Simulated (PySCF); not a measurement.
Gas-phase reaction: 2 SiCl₂F₂ + SiH₄ + SiF₄ → 4 SiF₂ + 4 HCl

Method: PySCF energies plus ideal-gas RRHO corrections (1 bar). † marks an energy on the PBE0/def2-TZVP geometry and frequencies; other levels use their own. MP2 and CCSD(T) freeze the core. All species are closed-shell singlets. MP2 isn't extrapolated to the basis-set limit. CCSD(T) isn't extrapolated to the basis-set limit.

```json
[
 {"level": "CCSD(T)/def2-SVP†", "ΔH°(298 K), kJ": "884"},
 {"level": "CCSD(T)/def2-TZVPP†", "ΔH°(298 K), kJ": "[?]"},
 {"level": "HF/def2-TZVP†", "ΔH°(298 K), kJ": "1000"},
 {"level": "MP2/def2-SVP†", "ΔH°(298 K), kJ": "960"},
 {"level": "PBE/def2-TZVP†", "ΔH°(298 K), kJ": "883"},
 {"level": "PBE0/def2-QZVP†", "ΔH°(298 K), kJ": "[?]"},
 {"level": "PBE0/def2-SVP†", "ΔH°(298 K), kJ": "955"},
 {"level": "PBE0/def2-TZVP", "ΔH°(298 K), kJ": "[?]"},
 {"level": "LDA/def2-TZVP†", "ΔH°(298 K), kJ": "1004"},
 {"level": "ωB97M-V/def2-TZVP†", "ΔH°(298 K), kJ": "[?]"},
 {"level": "ωB97X-V/def2-TZVP†", "ΔH°(298 K), kJ": "988"}
]
```

Problem. Fill in the missing entries.

Solution. 
- CCSD(T)/def2-TZVPP†, ΔH°(298 K), kJ: 939
- PBE0/def2-QZVP†, ΔH°(298 K), kJ: 951
- PBE0/def2-TZVP, ΔH°(298 K), kJ: 969
- ωB97M-V/def2-TZVP†, ΔH°(298 K), kJ: 923
